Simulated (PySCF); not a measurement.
Gas-phase reaction: W2O6 ⇌ 2 WO3

Computed with PySCF and rigid-rotor harmonic-oscillator thermochemistry at 1 bar. † marks an energy on the PBE0/def2-TZVP geometry and frequencies; other levels use their own. MP2 freezes the core. All species are closed-shell singlets. B3LYP is the form with VWN-RPA correlation. W: scalar-relativistic def2 core potential, no spin-orbit coupling. W2O6: computed as isolated molecules; such fragments, hydroxides, amides, oligomers or adducts are transient or little studied in the gas. MP2 isn't extrapolated to the basis-set limit; its ΔH°(298 K) is 468.1 kJ in def2-SVP and 503.2 kJ in def2-TZVPP. The harmonic model lacks anharmonicity and excited electronic states, which grow with temperature; levels with a mode under 35 cm⁻¹ are left out. Soft modes under 120 cm⁻¹ make the harmonic entropy rough for W2O6.

| level | ΔE electronic, kJ | ΔH°(298 K), kJ | ΔS°(298 K), J/K | ΔG°(2500 K), kJ |
|---|---|---|---|---|
| B3LYP/def2-TZVP† | 499 | 493 | 180 | 91 |
| BLYP/def2-TZVP† | 449 | 444 | 180 | 42 |
| HF/def2-TZVP† | 611 | 606 | 180 | 204 |
| MP2/def2-SVP† | 474 | 468 | 180 | 66 |
| MP2/def2-TZVPP† | 509 | 503 | 180 | 101 |
| PBE/def2-SVP | 451 | 446 | 172 | 66 |
| PBE0/def2-QZVP† | 529 | 523 | 180 | 122 |
| PBE0/def2-TZVP | 524 | 518 | 180 | 117 |
| LDA/def2-TZVP† | 541 | 535 | 180 | 134 |
| ωB97M-V/def2-TZVP† | 561 | 556 | 180 | 154 |
ΔH° is lowest at BLYP/def2-TZVP† and highest at HF/def2-TZVP†. No reference value is set beside these.
